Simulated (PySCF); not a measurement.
Gas-phase reaction: I₂ + H₂O₂ → 2 HOI

Computed with PySCF (xtb for GFN2) and rigid-rotor harmonic-oscillator thermochemistry at 1 bar. S°(298 K) at PBE0/def2-TZVP differs from the NASA 1993 table for H₂O₂ (-8 J/mol/K); whether the harmonic model or the table's entry is off was not settled. † marks an energy on the PBE0/def2-TZVP geometry and frequencies; other levels use their own. CCSD(T) freezes the core. All species are closed-shell singlets. I: scalar-relativistic def2 core potential, no spin-orbit coupling. No R ln 2 is added for the mirror-image form of H₂O₂. CCSD(T) isn't extrapolated to the basis-set limit; its ΔH°(298 K) is -8.2 kJ in def2-SVP and -49.2 kJ in def2-TZVPP. The harmonic model lacks anharmonicity and excited electronic states, which grow with temperature; levels with a mode under 35 cm⁻¹ are left out. Internal rotation in H₂O₂ is treated as a harmonic vibration of one conformer, which makes the entropy rough. Warning, point group unlike the PBE0 one: H₂O₂ (GFN2-xTB).

```json
[
 {"level": "CCSD(T)/def2-SVP†", "ΔE electronic, kJ": "-2", "ΔH°(298 K), kJ": "-8", "ΔS°(298 K), J/K": "22", "ΔG°(600 K), kJ": "-21"},
 {"level": "CCSD(T)/def2-TZVPP†", "ΔE electronic, kJ": "-43", "ΔH°(298 K), kJ": "-49", "ΔS°(298 K), J/K": "22", "ΔG°(600 K), kJ": "-62"},
 {"level": "GFN2-xTB", "ΔE electronic, kJ": "22", "ΔH°(298 K), kJ": "16", "ΔS°(298 K), J/K": "21", "ΔG°(600 K), kJ": "4"},
 {"level": "PBE/def2-SVP", "ΔE electronic, kJ": "-7", "ΔH°(298 K), kJ": "-13", "ΔS°(298 K), J/K": "22", "ΔG°(600 K), kJ": "-26"},
 {"level": "PBE/def2-TZVP†", "ΔE electronic, kJ": "-36", "ΔH°(298 K), kJ": "-42", "ΔS°(298 K), J/K": "22", "ΔG°(600 K), kJ": "-55"},
 {"level": "PBE0/def2-SVP†", "ΔE electronic, kJ": "7", "ΔH°(298 K), kJ": "1", "ΔS°(298 K), J/K": "22", "ΔG°(600 K), kJ": "-12"},
 {"level": "PBE0/def2-TZVP", "ΔE electronic, kJ": "-27", "ΔH°(298 K), kJ": "-33", "ΔS°(298 K), J/K": "22", "ΔG°(600 K), kJ": "-47"},
 {"level": "r2SCAN/def2-TZVP†", "ΔE electronic, kJ": "-36", "ΔH°(298 K), kJ": "-42", "ΔS°(298 K), J/K": "22", "ΔG°(600 K), kJ": "-55"},
 {"level": "ωB97X-V/def2-TZVP†", "ΔE electronic, kJ": "-36", "ΔH°(298 K), kJ": "-42", "ΔS°(298 K), J/K": "22", "ΔG°(600 K), kJ": "-55"}
]
```
ΔH° is lowest at CCSD(T)/def2-TZVPP† and highest at GFN2-xTB. No reference value is set beside these.
